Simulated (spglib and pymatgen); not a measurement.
K₃In₂As₃: one structure

Space group Cmce (No. 64); a = 19.8863 Å, b = 6.8214 Å, c = 14.8838 Å, α = β = γ = 90.00°

```tsv
atom	site	symmetry	x	y	z
K	16g	1	0.1576	0.2711	0.1756
K	8f	m..	0.0000	0.1519	0.3621
In	8d	2..	0.2610	0.0000	0.0000
In	8d	2..	0.0834	0.0000	0.0000
As	16g	1	0.3256	0.2744	0.0977
As	8f	m..	0.0000	0.1619	0.1184
```

Primitive lattice vectors (Å):
```
 9.9431  -3.4107   0.0000
 9.9431   3.4107   0.0000
 0.0000   0.0000  14.8838
```

**Question.** Give the reciprocal lattice vectors (with 2π) and the volume of the Brillouin zone.

**Answer.** rows in 1/Å:
```
 0.3160  -0.9211   0.0000
 0.3160   0.9211   0.0000
 0.0000   0.0000   0.4222
```

Zone volume 0.2457 Å⁻³.

**Question.** Reduce the Γ-centred 7×7×3 Monkhorst–Pack mesh by symmetry and time reversal: how many points are left?

**Answer.** 32 of 147.

Structure: Materials Project mp-583615, relaxed with DFT. Worked out with spglib and pymatgen to 0.01 Å.
